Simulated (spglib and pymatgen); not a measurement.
Space group Fm-3m (No. 225); a = 9.416 Å, b = 9.416 Å, c = 9.416 Å, α = 90.00°, β = 90.00°, γ = 90.00°

| atom | site | symmetry | x | y | z |
|---|---|---|---|---|---|
| Rb | 8c | -43m | 0.2500 | 0.2500 | 0.2500 |
| Rb | 4b | m-3m | 0.5000 | 0.5000 | 0.5000 |
| Lu | 4a | m-3m | 0.0000 | 0.0000 | 0.0000 |
| F | 24e | 4m.m | 0.0000 | 0.0000 | 0.2220 |

Question: List all atoms of the conventional cell.

Answer: 40 atoms, in fractional coordinates:

| atom | x | y | z |
|---|---|---|---|
| Rb | 0.2500 | 0.2500 | 0.2500 |
| Rb | 0.2500 | 0.2500 | 0.7500 |
| Rb | 0.2500 | 0.7500 | 0.2500 |
| Rb | 0.2500 | 0.7500 | 0.7500 |
| Rb | 0.7500 | 0.2500 | 0.2500 |
| Rb | 0.7500 | 0.2500 | 0.7500 |
| Rb | 0.7500 | 0.7500 | 0.2500 |
| Rb | 0.7500 | 0.7500 | 0.7500 |
| Rb | 0.0000 | 0.0000 | 0.5000 |
| Rb | 0.0000 | 0.5000 | 0.0000 |
| Rb | 0.5000 | 0.0000 | 0.0000 |
| Rb | 0.5000 | 0.5000 | 0.5000 |
| Lu | 0.0000 | 0.0000 | 0.0000 |
| Lu | 0.0000 | 0.5000 | 0.5000 |
| Lu | 0.5000 | 0.0000 | 0.5000 |
| Lu | 0.5000 | 0.5000 | 0.0000 |
| F | 0.0000 | 0.0000 | 0.2220 |
| F | 0.0000 | 0.0000 | 0.7780 |
| F | 0.0000 | 0.2220 | 0.0000 |
| F | 0.0000 | 0.2780 | 0.5000 |
| F | 0.0000 | 0.5000 | 0.2780 |
| F | 0.0000 | 0.5000 | 0.7220 |
| F | 0.0000 | 0.7220 | 0.5000 |
| F | 0.0000 | 0.7780 | 0.0000 |
| F | 0.2220 | 0.0000 | 0.0000 |
| F | 0.2220 | 0.5000 | 0.5000 |
| F | 0.2780 | 0.0000 | 0.5000 |
| F | 0.2780 | 0.5000 | 0.0000 |
| F | 0.5000 | 0.0000 | 0.2780 |
| F | 0.5000 | 0.0000 | 0.7220 |
| F | 0.5000 | 0.2220 | 0.5000 |
| F | 0.5000 | 0.2780 | 0.0000 |
| F | 0.5000 | 0.5000 | 0.2220 |
| F | 0.5000 | 0.5000 | 0.7780 |
| F | 0.5000 | 0.7220 | 0.0000 |
| F | 0.5000 | 0.7780 | 0.5000 |
| F | 0.7220 | 0.0000 | 0.5000 |
| F | 0.7220 | 0.5000 | 0.0000 |
| F | 0.7780 | 0.0000 | 0.0000 |
| F | 0.7780 | 0.5000 | 0.5000 |

Coordinates from mp-1206967 of the Materials Project (computed, not measured). Analysis: spglib and pymatgen, 0.01 Å.
